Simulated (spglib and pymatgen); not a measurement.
```yaml
crystal:
  lattice:
    - [2.24681, -9.67301, 0.00000]
    - [2.24681, 9.67301, 0.00000]
    - [0.00000, 0.00000, 4.57516]
  atoms:
    - { symbol: Li, position: [0.67412, 0.32588, 0.75000] }
    - { symbol: Li, position: [0.32588, 0.67412, 0.25000] }
    - { symbol: Pr, position: [0.89436, 0.10564, 0.75000] }
    - { symbol: Pr, position: [0.10564, 0.89436, 0.25000] }
    - { symbol: Sn, position: [0.54332, 0.45668, 0.75000] }
    - { symbol: Sn, position: [0.45668, 0.54332, 0.25000] }
    - { symbol: Sn, position: [0.25064, 0.74936, 0.75000] }
    - { symbol: Sn, position: [0.74936, 0.25064, 0.25000] }
```

Q: Compute the reciprocal basis b1, b2, b3 (a_i·b_j = 2π δ_ij).

A: rows in 1/Å:
```
 1.3982  -0.3248   0.0000
 1.3982   0.3248   0.0000
 0.0000   0.0000   1.3733
```

Zone volume 1.247 Å⁻³.

Q: How many irreducible k-points remain of a Γ-centred 10×10×10 mesh, with time reversal?

A: 186 of 1000.

Coordinates from mp-1078879 of the Materials Project (computed, not measured). By spglib and pymatgen, symprec 0.01 Å.
